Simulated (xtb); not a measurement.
xtb input (GFN2-xTB):

```bash
xtb mol.xyz --gfn 2 --ohess tight --chrg 1 --uhf 0
```
mol.xyz:
```
2

Be    -0.26468697    -0.35046647    -0.47012483
F      0.30067966     0.34247928     0.45173682
```

Output:

```
           -------------------------------------------------
          |                Calculation Setup                |
           -------------------------------------------------

           -------------------------------------------------
          |                 G F N 2 - x T B                 |
           -------------------------------------------------

        Reference                      10.1021/acs.jctc.8b01176
      * Hamiltonian:
        H0-scaling (s, p, d)           1.850000    2.230000    2.230000
        zeta-weighting                 0.500000
      * Dispersion:
        s8                             2.700000
        a1                             0.520000
        a2                             5.000000
        s9                             5.000000
      * Repulsion:
        kExp                           1.500000    1.000000
        rExp                           1.000000
      * Coulomb:
        alpha                          2.000000
        third order                    shell-resolved
        anisotropic                    true
        a3                             3.000000
        a5                             4.000000
        cn-shift                       1.200000
        cn-exp                         4.000000
        max-rad                        5.000000

          ...................................................
          :                      SETUP                      :
          :.................................................:
          :  # basis functions                   8          :
          :  # atomic orbitals                   8          :
          :  # shells                            4          :
          :  # electrons                         8          :
          :  max. iterations                   250          :
          :  Hamiltonian                  GFN2-xTB          :
          :  restarted?                      false          :
          :  GBSA solvation                  false          :
          :  PC potential                    false          :
          :  electronic temp.          300.0000000     K    :
          :  accuracy                    1.0000000          :
          :  -> integral cutoff          0.2500000E+02      :
          :  -> integral neglect         0.1000000E-07      :
          :  -> SCF convergence          0.1000000E-05 Eh   :
          :  -> wf. convergence          0.1000000E-03 e    :
          :  Broyden damping             0.4000000          :
          :  net charge                          1          :
          :  unpaired electrons                  0          :
          ...................................................

 iter      E             dE          RMSdq      gap      omega  full diag
   1     15.3060033  0.153060E+02  0.526E+01    6.72       0.0  T
   2     -3.3160662 -0.186221E+02  0.298E+01   61.28       1.0  T
   3     -3.5799049 -0.263839E+00  0.208E+01   34.95       1.0  T
   4     -4.5889927 -0.100909E+01  0.135E+01    8.23       1.0  T
   5     18.6914948  0.232805E+02  0.564E+01   12.74       1.0  T
   6      6.7828109 -0.119087E+02  0.401E+01    2.58       1.0  T
[...]
Topologies differ in total number of bonds
Writing topology from bond orders to xtbtopo.mol

molecular dipole:
                 x           y           z       tot (Debye)
 q only:       -0.353      -0.481      -0.648
   full:       -0.836      -1.074      -1.436       5.027
molecular quadrupole (traceless):
                xx          xy          yy          xz          yz          zz
 q only:       -0.363       0.529      -0.089       0.708       0.915       0.452
  q+dip:       -1.019       1.535      -0.261       2.051       2.620       1.280
   full:       -0.745       1.068      -0.178       1.430       1.859       0.923

           -------------------------------------------------
          |                Geometry Summary                 |
           -------------------------------------------------

      molecular mass/u    :       28.0105862
   center of mass at/Å    :        0.1211028       0.1223777       0.1589242
  moments of inertia/u·Å² :        0.5588592E-15   0.1055402E+02   0.1055402E+02
rotational constants/cm⁻¹ :        0.3016436E+17   0.1597272E+01   0.1597272E+01

 * 1 selected distances

     #   Z          #   Z                                           value/Å
     0   0      0   0                                     0.0000000 (max)
Molecule has the following symmetry elements: (Cinf) (sigma)
It seems to be the Cinfv point group

 * 0 distinct bonds (by element types)

   Z      Z             #   av. dist./Å        max./Å        min./Å

           -------------------------------------------------
          |               Frequency Printout                |
           -------------------------------------------------
 vibrational frequencies (cm⁻¹)
eigval :        0.00     0.00     0.00     0.00     0.00  1422.87
 reduced masses (amu)
   1: 15.79   2: 15.79   3: 15.79   4: 12.23   5: 12.23   6: 12.23
 IR intensities (km·mol⁻¹)
   1: 34.80   2: 34.80   3: 34.80   4:151.30   5:151.31   6:150.42
 Raman intensities (Ä⁴*amu⁻¹)
   1:  0.00   2:  0.00   3:  0.00   4:  0.00   5:  0.00   6:  0.00
 output can be read by thermo (or use thermo option).
 writing <g98.out> molden fake output.
 recommended (thermochemical) frequency scaling factor: 1.0
           -------------------------------------------------
          |             Thermodynamic Functions             |
           -------------------------------------------------

cin symmetry found (for desy threshold:  0.10E+00) used in thermo

          ...................................................
          :                      SETUP                      :
          :.................................................:
          :  # frequencies                           1      :
          :  # imaginary freq.                       0      :
          :  linear?                              true      :
          :  only rotor calc.                    false      :
          :  symmetry                              cin      :
          :  rotational number                       1      :
          :  scaling factor                  1.0000000      :
          :  rotor cutoff                   50.0000000 cm⁻¹ :
          :  imag. cutoff                  -20.0000000 cm⁻¹ :
          :.................................................:

    mode    ω/cm⁻¹     T·S(HO)/kcal·mol⁻¹    T·S(FR)/kcal·mol⁻¹   T·S(vib)
   ------------------------------------------------------------------------
   ------------------------------------------------------------------------

   temp. (K)  partition function   enthalpy   heat capacity  entropy
                                   cal/mol     cal/K/mol   cal/K/mol   J/K/mol
 298.15  VIB   1.00                    4.245      0.098      0.016
         ROT   130.                  592.502      1.987     11.656
         INT   130.                  596.746      2.085     11.673
         TR   0.143E+27             1481.254      4.968     35.908
         TOT                        2078.0003     7.0533    47.5810   199.0789

       T/K    H(0)-H(T)+PV         H(T)/Eh          T*S/Eh         G(T)/Eh
   ------------------------------------------------------------------------
    298.15    0.331150E-02    0.655305E-02    0.226073E-01   -0.160542E-01
   ------------------------------------------------------------------------

         :::::::::::::::::::::::::::::::::::::::::::::::::::::
         ::                  THERMODYNAMIC                  ::
         :::::::::::::::::::::::::::::::::::::::::::::::::::::
         :: total free energy          -4.896816308963 Eh   ::
         ::.................................................::
         :: total energy               -4.880762094347 Eh   ::
         :: zero point energy           0.003241544242 Eh   ::
         :: G(RRHO) w/o ZPVE           -0.019295758858 Eh   ::
         :: G(RRHO) contrib.           -0.016054214616 Eh   ::
         :::::::::::::::::::::::::::::::::::::::::::::::::::::

optimized geometry written to: xtbopt.xyz

           -------------------------------------------------
          | TOTAL ENERGY               -4.880762094347 Eh   |
          | TOTAL ENTHALPY             -4.874209045904 Eh   |
          | TOTAL FREE ENERGY          -4.896816308963 Eh   |
          | GRADIENT NORM               0.000535643921 Eh/α |
          | HOMO-LUMO GAP               4.432325716052 eV   |
           -------------------------------------------------

------------------------------------------------------------------------
Note: The following floating-point exceptions are signalling: IEEE_INVALID_FLAG IEEE_UNDERFLOW_FLAG IEEE_DENORMAL
normal termination of xtb
------------------------------------------------------------------------
 total:
 SCF:
 ANC optimizer:
 analytical hessian:
```
